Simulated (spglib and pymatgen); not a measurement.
An unreduced description of a crystal follows.

```xyz
12
Lattice="4.1331 4.1331 14.3362 4.1331 -4.1331 0.0000 -4.1331 0.0000 -14.3362" Properties=species:S:1:pos:R:3 pbc="T T T"
Br     2.3848     3.0936     6.1635
Cl     0.3182    -3.1060   -10.0894
Cl     0.3182     1.0271    -2.8754
Cl     2.3848    -1.0395    -0.9701
La     2.3848    -1.0395    -4.2588
La     0.3182     1.0271     0.4305
La    -1.7483    -1.0395   -11.4886
La     4.4513     1.0271     7.6602
O      4.4513    -1.0395     1.6376
O      2.3848     1.0271     1.6376
O      0.3182    -1.0395    -5.4731
O      2.3848    -3.1060    -5.4731
```

Question: Determine the space group and list the independent atoms.

Answer: Tetragonal, point group 4mm, Pearson symbol tP12; the primitive cell holds 12 atoms. Sites, in one of the equivalent choices of origin:

Space group P4mm (No. 99); a = b = 4.133 Å, c = 14.336 Å, α = β = γ = 90.00°

```json
[
 {"atom": "La", "site": "1a", "symmetry": "4mm", "x": "0.0000", "y": "0.0000", "z": "0.0829"},
 {"atom": "La", "site": "1a", "symmetry": "4mm", "x": "0.0000", "y": "0.0000", "z": "0.5872"},
 {"atom": "La", "site": "1b", "symmetry": "4mm", "x": "0.5000", "y": "0.5000", "z": "0.4186"},
 {"atom": "La", "site": "1b", "symmetry": "4mm", "x": "0.5000", "y": "0.5000", "z": "0.9143"},
 {"atom": "Br", "site": "1a", "symmetry": "4mm", "x": "0.0000", "y": "0.0000", "z": "0.3142"},
 {"atom": "Cl", "site": "1a", "symmetry": "4mm", "x": "0.0000", "y": "0.0000", "z": "0.8166"},
 {"atom": "Cl", "site": "1b", "symmetry": "4mm", "x": "0.5000", "y": "0.5000", "z": "0.1805"},
 {"atom": "Cl", "site": "1b", "symmetry": "4mm", "x": "0.5000", "y": "0.5000", "z": "0.6837"},
 {"atom": "O", "site": "2c", "symmetry": "2mm.", "x": "0.0000", "y": "0.5000", "z": "0.9985"},
 {"atom": "O", "site": "2c", "symmetry": "2mm.", "x": "0.0000", "y": "0.5000", "z": "0.5025"}
]
```

The structure is the DFT-relaxed one (GGA, GGA+U or r2SCAN) of Materials Project entry mp-1223072. (spglib and pymatgen; tolerance 0.01 Å.)
